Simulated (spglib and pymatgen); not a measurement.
Space group Pm-3m (No. 221); a = b = c = 4.2124 Å, α = β = γ = 90.00°

| atom | site | symmetry | x | y | z |
|---|---|---|---|---|---|
| K | 1b | m-3m | 0.5000 | 0.5000 | 0.5000 |
| B | 6e | 4m.m | 0.0000 | 0.0000 | 0.3011 |

All B atoms are moved by 0.15 Å along [010], the rest is kept.

**Question.** Give the symmetry of the changed crystal and its independent sites.

**Answer.** Tetragonal, point group 4mm (order 8, from 48), Pearson symbol tP7. (No energy is implied.) Sites in one of the equivalent settings:

Space group P4mm (No. 99); a = b = c = 4.212 Å, α = β = γ = 90.00°

```csv
atom,site,symmetry,x,y,z
K,1b,4mm,0.5000,0.5000,0.5000
B,4e,.m.,0.0000,0.3011,0.0356
B,1a,4mm,0.0000,0.0000,0.7345
B,1a,4mm,0.0000,0.0000,0.3367
```

Structure: Materials Project mp-1076, relaxed with DFT. Analysis: spglib and pymatgen, 0.01 Å.
